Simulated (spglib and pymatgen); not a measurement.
Simulated powder pattern, Cu Kα, λ = 1.54184 Å (kinematic, ideal powder, no thermal factors, no anomalous dispersion; the 14 strongest lines at most, above 1 %, up to 2θ = 90°):

```json
[
 {"2θ (°)": "23.73", "I/Imax (%)": "91"},
 {"2θ (°)": "25.35", "I/Imax (%)": "53"},
 {"2θ (°)": "26.95", "I/Imax (%)": "58"},
 {"2θ (°)": "35.00", "I/Imax (%)": "37"},
 {"2θ (°)": "41.72", "I/Imax (%)": "97"},
 {"2θ (°)": "45.67", "I/Imax (%)": "100"},
 {"2θ (°)": "48.56", "I/Imax (%)": "16"},
 {"2θ (°)": "49.45", "I/Imax (%)": "69"},
 {"2θ (°)": "50.37", "I/Imax (%)": "18"},
 {"2θ (°)": "63.56", "I/Imax (%)": "28"},
 {"2θ (°)": "71.72", "I/Imax (%)": "22"},
 {"2θ (°)": "76.16", "I/Imax (%)": "16"},
 {"2θ (°)": "78.95", "I/Imax (%)": "38"},
 {"2θ (°)": "86.56", "I/Imax (%)": "18"}
]
```

Problem. To which candidate does the pattern belong?
A) SiRu, Pm-3m (No. 221), a = b = c = 2.9161 Å, α = β = γ = 90.00°
B) Te2Ru, Pnnm (No. 58), a = 5.3309 Å, b = 6.4375 Å, c = 4.0414 Å, α = β = γ = 90.00°
C) Be2Ru, P6₃/mmc (No. 194), a = b = 4.3301 Å, c = 7.0268 Å, α = β = 90.00°, γ = 120.00°
D) SiRu2, Pnma (No. 62), a = 5.2735 Å, b = 4.0101 Å, c = 7.3978 Å, α = β = γ = 90.00°

Solution. C, Be2Ru, P6₃/mmc (No. 194), a = b = 4.3301 Å, c = 7.0268 Å, α = β = 90.00°, γ = 120.00°

Other candidates: SiRu2, DFT-relaxed, Materials Project mp-10025; SiRu, DFT-relaxed, Materials Project mp-381; Te2Ru, DFT-relaxed, Materials Project mp-267.

The structure is the DFT-relaxed one (GGA, GGA+U or r2SCAN) of Materials Project entry mp-1103315. Analysis: spglib and pymatgen, 0.01 Å.
